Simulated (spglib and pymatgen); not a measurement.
# PbAu2: one structure

```cif
data_Au16Pb8
_chemical_formula_sum 'Pb8 Au16'
_space_group_name_H-M_alt 'Pbcn'
_space_group_IT_number 60
_space_group_name_Hall '-P 2n 2ab'
_cell_length_a 7.99195
_cell_length_b 5.69126
_cell_length_c 11.43005
_cell_angle_alpha 90.000
_cell_angle_beta 90.000
_cell_angle_gamma 90.000
loop_
_atom_site_label
_atom_site_type_symbol
_atom_site_symmetry_multiplicity
_atom_site_Wyckoff_symbol
_atom_site_fract_x
_atom_site_fract_y
_atom_site_fract_z
_atom_site_occupancy
Pb1 Pb 8 d 0.12648 0.48724 0.37517 1
Au1 Au 4 c 0.00000 0.03023 0.25000 1
Au2 Au 8 d 0.27864 0.21120 0.12671 1
Au3 Au 4 a 0.00000 0.00000 0.00000 1
```

Question: Which lines does a powder of this crystal give with Co Kα radiation (λ = 1.79026 Å)?

Answer: Simulated powder pattern, Co Kα, λ = 1.79026 Å (kinematic, ideal powder, no thermal factors, no anomalous dispersion; the 30 strongest lines at most, above 1 %, up to 2θ = 90°):

| 2θ (°) | I/Imax (%) | hkl |
|---|---|---|
| 22.20 | 5.2 | (102) |
| 22.27 | 4.3 | (110) |
| 33.08 | 5.8 | (211) |
| 36.51 | 13 | (004) |
| 36.67 | 15 | (020) |
| 36.76 | 44 | (212) |
| 40.12 | 6.5 | (121) |
| 43.18 | 100 | (114) |
| 43.29 | 82 | (122) |
| 43.52 | 39 | (302) |
| 43.55 | 55 | (310) |
| 44.57 | 5.0 | (311) |
| 45.30 | 54 | (204) |
| 45.43 | 44 | (220) |
| 48.19 | 4.2 | (123) |
| 52.71 | 6.3 | (024) |
| 65.88 | 8.9 | (216) |
| 66.09 | 15 | (232) |
| 66.28 | 8.0 | (404) |
| 70.40 | 21 | (126) |
| 70.53 | 19 | (134) |
| 70.57 | 10 | (306) |
| 70.80 | 6.9 | (330) |
| 71.11 | 7.7 | (502) |
| 71.14 | 9.0 | (510) |
| 77.59 | 15 | (008) |
| 77.97 | 9.2 | (040) |
| 78.21 | 44 | (424) |
| 84.50 | 4.3 | (241) |
| 89.27 | 7.5 | (236) |

Coordinates from mp-1190478 of the Materials Project (computed, not measured). Analysis: spglib and pymatgen, 0.01 Å.
